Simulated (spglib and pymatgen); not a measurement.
Data:

```xyz
19
Lattice="4.3566 2.5153 4.2013 -4.3566 2.5153 4.2013 0.0000 -5.0306 4.2013" Properties=species:S:1:pos:R:3 pbc="T T T"
Dy     0.0000     0.0000     8.2304
Dy     0.0000     0.0000     4.3736
Ga     2.1783     3.7730     6.3020
Ga     0.0000    -2.5153     2.1007
Ga    -2.1783    -1.2577    10.5033
Ga     0.0000     0.0000    11.3443
Ga     0.0000     0.0000     1.2596
Cu    -2.9980    -0.1621     8.4026
Cu    -1.3586     2.6774     8.4026
Cu     1.6394     2.5153     4.2013
Cu    -1.6394     2.5153     4.2013
Cu     1.3586     2.6774     8.4026
Cu     2.9980    -0.1621     8.4026
Cu     2.1259     1.2274     6.4319
Cu    -2.1259    -1.2274     6.1720
Cu    -2.1259     1.2274     6.4319
Cu     2.1259    -1.2274     6.1720
Cu     0.0000    -2.4548     6.4319
Cu     0.0000     2.4548     6.1720
```

Determine the space group and list the independent atoms.

Trigonal, point group -3m, Pearson symbol hR19; the primitive cell holds 19 atoms. Sites, in one of the equivalent choices of origin:

Space group R-3m, hexagonal axes (No. 166); a = 8.713 Å, b = 8.713 Å, c = 12.604 Å, α = 90.00°, β = 90.00°, γ = 120.00°

```json
[
 {"atom": "Dy", "site": "6c", "symmetry": "3m", "x": "0.0000", "y": "0.0000", "z": "0.3470"},
 {"atom": "Ga", "site": "9d", "symmetry": ".2/m", "x": "0.5000", "y": "0.5000", "z": "0.5000"},
 {"atom": "Ga", "site": "6c", "symmetry": "3m", "x": "0.0000", "y": "0.0000", "z": "0.0999"},
 {"atom": "Cu", "site": "18f", "symmetry": ".2", "x": "0.0000", "y": "0.3119", "z": "0.0000"},
 {"atom": "Cu", "site": "18h", "symmetry": ".m", "x": "0.0080", "y": "0.5040", "z": "0.1564"}
]
```

Structure: Materials Project mp-1189362, relaxed with DFT. Worked out with spglib and pymatgen to 0.01 Å.
